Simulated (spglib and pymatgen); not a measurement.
## Pr(Sn2Rh)2: one structure

Space group Pnma (No. 62); a = 18.598 Å, b = 4.505 Å, c = 7.219 Å, α = β = γ = 90.00°

| atom | site | symmetry | x | y | z |
|---|---|---|---|---|---|
| Pr | 4c | .m. | 0.1416 | 0.7500 | 0.0008 |
| Sn | 4c | .m. | 0.1815 | 0.2500 | 0.3037 |
| Sn | 4c | .m. | 0.1959 | 0.2500 | 0.7218 |
| Sn | 4c | .m. | 0.0312 | 0.2500 | 0.8678 |
| Sn | 4c | .m. | 0.0667 | 0.7500 | 0.4768 |
| Rh | 4c | .m. | 0.0341 | 0.2500 | 0.2528 |
| Rh | 4c | .m. | 0.2877 | 0.2500 | 0.0160 |

Primitive lattice vectors (Å):
```
18.5983   0.0000   0.0000
 0.0000   4.5046   0.0000
 0.0000   0.0000   7.2189
```

**Question.** Compute the reciprocal basis b1, b2, b3 (a_i·b_j = 2π δ_ij).

**Answer.** rows in 1/Å:
```
0.3378  0.0000  0.0000
0.0000  1.3948  0.0000
0.0000  0.0000  0.8704
```

Zone volume 0.4101 Å⁻³.

**Question.** Reduce the Γ-centred 2×5×3 Monkhorst–Pack mesh by symmetry and time reversal: how many points are left?

**Answer.** 12 of 30.

Structure: Materials Project mp-1194179, relaxed with DFT. Analysis: spglib and pymatgen, 0.01 Å.
